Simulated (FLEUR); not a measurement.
Input and output of a self-consistent single point for Ca₂Si (Fm-3m, 3 atoms in the cell) (FLEUR).

Method of the run: PBEsol, all-electron FLAPW (FLEUR), scalar-relativistic valence.

```
CELL_PARAMETERS angstrom
      0.00000     3.58523     3.58523
      3.58523     0.00000     3.58523
      3.58523     3.58523     0.00000
ATOMIC_POSITIONS crystal
  Ca 0.75000 0.75000 0.75000
  Ca 0.25000 0.25000 0.25000
  Si 0.00000 0.00000 0.00000
```

Reference input (self-consistent single point, DFT, PBEsol, all-electron FLAPW (FLEUR), scalar-relativistic valence): Kmax = 3.8 1/bohr; GmaxXC = 11.4 1/bohr; xcFunctional = PBEs; jspins = 1; l_soc = F; mode = hist; fermiSmearingEnergy = 0.0001 Htr; mesh (inpgen div1-3) = 8 8 8; inpgen gamma flag = true; Gmax = 11.4 1/bohr; numbands = 0; maxIterBroyd = 15. This run's input differs from it in these lines:

```diff
@@ -16,3 +16,3 @@
 &exco xctyp='PBEs' /
-&kpt div1=8 div2=8 div3=8 gamma=t /
+&kpt div1=5 div2=5 div3=5 /
 &end /
```

Output (repeated stretches shortened):

```
 Iteration:     1   Distance:       4.91726504 me/bohr^3
 Iteration:     2   Distance:       4.42075394 me/bohr^3
 Iteration:     3   Distance:       2.07526049 me/bohr^3
 Iteration:     4   Distance:       0.96980135 me/bohr^3
 Iteration:     5   Distance:       0.58531560 me/bohr^3
   [... 6 lines left out ...]
 Iteration:    12   Distance:       0.00020976 me/bohr^3
 Iteration:    13   Distance:       0.00001384 me/bohr^3
 Iteration:    14   Distance:       0.00001258 me/bohr^3
 Iteration:    15   Distance:       0.00000044 me/bohr^3
 Run finished successfully
 Stop message:
   Structural relaxation: Done

[file out, last iteration]
             iter=     16
[...]
          total density-effective poten   -2.6114530580E+03
          total charge density-energy d   -9.0904030012E+01
 Updated energy parameters for spin:           1
[...]
 fermi energy and band-weighting factors:
    0.264242    0.264242    0.275759

[...]
FERMIE:
          first approx. to ef    (T=0)  :   0.126414 htr   (energy of the highest occ. eigenvalue)
          number of occ. states  (T=0)  :        120
          first approx. to seigv (T=0)  : -12.979974 htr
          sum of weights of occ. states :  12.000000
          sum of semicore charge        :   0.000000 e
FERHIS:  Fermi-Energy by histogram:
          bandgap                     :   0.026757 htr
   [... lines left out ...]
          charge neutrality (T=0)     :   0.000000    (zero if the highest occ. eigenvalue is "entirely" occupied)
 Direct bandgap for spin            1 :    2.7993534128046282E-002  Htr
 ---->    free energy=                     -1648.6594923064 htr
   [... lines left out ...]
      extrapolation for T->0
 ---->    total electron energy=           -1648.6594923064 htr
 ***** TOTAL FORCES ON ATOMS *****
 TOTAL FORCE FOR ATOM TYPE=  1  X= -3.388   Y= -3.388   Z= -3.388
                       FX_TOT= 0.000000 FY_TOT= 0.000000 FZ_TOT= 0.000000
 TOTAL FORCE FOR ATOM TYPE=  2  X=  0.000   Y=  0.000   Z=  0.000
                       FX_TOT= 0.000000 FY_TOT= 0.000000 FZ_TOT= 0.000000
 Structural relaxation: Done
```

The run converged in 15 iterations. FLEUR gives forces in its relaxation mode, with a further iteration, so its stop message speaks of a relaxation. Against the reference run the free energy goes up by 1.6 meV/atom and the gap on the mesh goes from 0.517 to 0.728 eV.

The starting cell comes from a database of computed structures (which also holds hypothetical and non-ambient phases and stackings), without a prior relaxation at this level. Values depend on the basis (sphere radii, cutoffs, local orbitals), which need not be converged. Another mesh or the band path of this cell gives a smaller gap, so this value is not converged in the mesh.

Cost on one core of a shared machine: roughly 40 s.
